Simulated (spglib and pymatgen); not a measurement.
Space group P6₃/mmc (No. 194); a = 5.877 Å, b = 5.877 Å, c = 14.582 Å, α = 90.00°, β = 90.00°, γ = 120.00°

| atom | site | symmetry | x | y | z |
|---|---|---|---|---|---|
| Ba | 4f | 3m. | 0.3333 | 0.6667 | 0.0932 |
| Ba | 2b | -6m2 | 0.0000 | 0.0000 | 0.2500 |
| Zr | 2a | -3m. | 0.0000 | 0.0000 | 0.0000 |
| Ir | 4f | 3m. | 0.6667 | 0.3333 | 0.1617 |
| O | 12k | .m. | 0.3394 | 0.1697 | 0.0828 |
| O | 6h | mm2 | 0.5091 | 0.0181 | 0.2500 |

**Question.** Which lines does a powder of this crystal give with Cu Kα1 radiation (λ = 1.54056 Å)?

**Answer.** Simulated powder pattern, Cu Kα1, λ = 1.54056 Å (kinematic, ideal powder, no thermal factors, no anomalous dispersion; the 30 strongest lines at most, above 1 %, up to 2θ = 90°):

```json
[
 {"2θ (°)": "12.13", "d (Å)": "7.291", "I/Imax (%)": "4.3", "hkl": "(0002)"},
 {"2θ (°)": "17.41", "d (Å)": "5.090", "I/Imax (%)": "5.4", "hkl": "(1 0 -1 0)"},
 {"2θ (°)": "18.45", "d (Å)": "4.805", "I/Imax (%)": "30", "hkl": "(1 0 -1 1)"},
 {"2θ (°)": "25.32", "d (Å)": "3.515", "I/Imax (%)": "13", "hkl": "(1 0 -1 3)"},
 {"2θ (°)": "30.13", "d (Å)": "2.964", "I/Imax (%)": "51", "hkl": "(1 0 -1 4)"},
 {"2θ (°)": "30.39", "d (Å)": "2.939", "I/Imax (%)": "100", "hkl": "(1 1 -2 0)"},
 {"2θ (°)": "35.44", "d (Å)": "2.530", "I/Imax (%)": "23", "hkl": "(1 0 -1 5)"},
 {"2θ (°)": "39.35", "d (Å)": "2.288", "I/Imax (%)": "5.5", "hkl": "(1 1 -2 4)"},
 {"2θ (°)": "39.96", "d (Å)": "2.255", "I/Imax (%)": "11", "hkl": "(2 0 -2 3)"},
 {"2θ (°)": "43.32", "d (Å)": "2.087", "I/Imax (%)": "28", "hkl": "(2 0 -2 4)"},
 {"2θ (°)": "47.10", "d (Å)": "1.928", "I/Imax (%)": "15", "hkl": "(1 0 -1 7)"},
 {"2θ (°)": "47.37", "d (Å)": "1.917", "I/Imax (%)": "14", "hkl": "(2 0 -2 5)"},
 {"2θ (°)": "47.64", "d (Å)": "1.907", "I/Imax (%)": "4.7", "hkl": "(2 1 -3 1)"},
 {"2θ (°)": "51.02", "d (Å)": "1.789", "I/Imax (%)": "3.7", "hkl": "(2 1 -3 3)"},
 {"2θ (°)": "53.34", "d (Å)": "1.716", "I/Imax (%)": "4.1", "hkl": "(1 0 -1 8)"},
 {"2θ (°)": "53.84", "d (Å)": "1.701", "I/Imax (%)": "20", "hkl": "(2 1 -3 4)"},
 {"2θ (°)": "54.00", "d (Å)": "1.697", "I/Imax (%)": "20", "hkl": "(3 0 -3 0)"},
 {"2θ (°)": "57.09", "d (Å)": "1.612", "I/Imax (%)": "11", "hkl": "(2 0 -2 7)"},
 {"2θ (°)": "57.33", "d (Å)": "1.606", "I/Imax (%)": "13", "hkl": "(2 1 -3 5)"},
 {"2θ (°)": "62.64", "d (Å)": "1.482", "I/Imax (%)": "4.3", "hkl": "(2 0 -2 8)"},
 {"2θ (°)": "63.24", "d (Å)": "1.469", "I/Imax (%)": "18", "hkl": "(2 2 -4 0)"},
 {"2θ (°)": "66.05", "d (Å)": "1.413", "I/Imax (%)": "12", "hkl": "(2 1 -3 7)"},
 {"2θ (°)": "71.63", "d (Å)": "1.316", "I/Imax (%)": "8.8", "hkl": "(3 1 -4 4)"},
 {"2θ (°)": "74.63", "d (Å)": "1.271", "I/Imax (%)": "5.7", "hkl": "(3 1 -4 5)"},
 {"2θ (°)": "79.76", "d (Å)": "1.201", "I/Imax (%)": "4.4", "hkl": "(4 0 -4 4)"},
 {"2θ (°)": "82.47", "d (Å)": "1.169", "I/Imax (%)": "6.4", "hkl": "(3 1 -4 7)"},
 {"2θ (°)": "86.62", "d (Å)": "1.123", "I/Imax (%)": "9.0", "hkl": "(1 1 -2 12)"},
 {"2θ (°)": "87.69", "d (Å)": "1.112", "I/Imax (%)": "5.5", "hkl": "(3 2 -5 4)"},
 {"2θ (°)": "87.82", "d (Å)": "1.111", "I/Imax (%)": "11", "hkl": "(4 1 -5 0)"},
 {"2θ (°)": "89.76", "d (Å)": "1.092", "I/Imax (%)": "4.3", "hkl": "(2 1 -3 11)"}
]
```

Structure: Materials Project mp-1214509, relaxed with DFT. (spglib and pymatgen; tolerance 0.01 Å.)
